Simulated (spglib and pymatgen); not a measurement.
Space group I-42d (No. 122); a = 9.0113 Å, b = 9.0113 Å, c = 8.9836 Å, α = 90.00°, β = 90.00°, γ = 90.00°

```json
[
 {"atom": "Nd", "site": "8d", "symmetry": ".2.", "x": "0.1268", "y": "0.2500", "z": "0.1250"},
 {"atom": "Eu", "site": "4b", "symmetry": "-4..", "x": "0.0000", "y": "0.0000", "z": "0.5000"},
 {"atom": "Se", "site": "16e", "symmetry": "1", "x": "0.1754", "y": "0.5744", "z": "0.0560"}
]
```

All Nd atoms are moved by 0.15 Å along [111], the rest is kept.

Task: Which space group has the crystal after this change?

Result: Monoclinic, point group m (order 2, from 8), Pearson symbol mS28. Sites in one of the equivalent settings:

Space group Cc (No. 9); a = 8.9836 Å, b = 12.7438 Å, c = 7.7960 Å, α = 90.00°, β = 125.18°, γ = 90.00°

```csv
atom,site,symmetry,x,y,z
Nd,4a,1,0.0616,0.0634,0.1039
Nd,4a,1,0.4384,0.1866,0.8576
Eu,4a,1,0.1250,0.3750,0.0000
Se,4a,1,0.2685,0.2499,0.3991
Se,4a,1,0.3062,0.5745,0.2502
Se,4a,1,0.3694,0.0001,0.6009
Se,4a,1,0.0559,0.1755,0.7498
```

Coordinates from mp-36407 of the Materials Project (computed, not measured). Worked out with spglib and pymatgen to 0.01 Å.
